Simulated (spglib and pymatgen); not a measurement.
**AlGa(CuS₂)₂ in I-4**

Space group I-4 (No. 82); a = 5.3609 Å, b = 5.3609 Å, c = 10.5408 Å, α = 90.00°, β = 90.00°, γ = 90.00°

| atom | site | symmetry | x | y | z |
|---|---|---|---|---|---|
| Al | 2b | -4.. | 0.0000 | 0.0000 | 0.5000 |
| Ga | 2c | -4.. | 0.0000 | 0.5000 | 0.2500 |
| Cu | 2d | -4.. | 0.5000 | 0.0000 | 0.2500 |
| Cu | 2a | -4.. | 0.0000 | 0.0000 | 0.0000 |
| S | 8g | 1 | 0.2469 | 0.2473 | 0.3764 |

**Question.** List all atoms of the conventional cell.

**Answer.** 16 atoms, in fractional coordinates:

```csv
atom,x,y,z
Al,0.0000,0.0000,0.5000
Al,0.5000,0.5000,0.0000
Ga,0.0000,0.5000,0.2500
Ga,0.5000,0.0000,0.7500
Cu,0.0000,0.5000,0.7500
Cu,0.5000,0.0000,0.2500
Cu,0.0000,0.0000,0.0000
Cu,0.5000,0.5000,0.5000
S,0.2469,0.2473,0.3764
S,0.2473,0.7531,0.6236
S,0.2527,0.7469,0.1236
S,0.2531,0.2527,0.8764
S,0.7469,0.7473,0.8764
S,0.7473,0.2531,0.1236
S,0.7527,0.2469,0.6236
S,0.7531,0.7527,0.3764
```

Coordinates from mp-1228907 of the Materials Project (computed, not measured). Analysis: spglib and pymatgen, 0.01 Å.
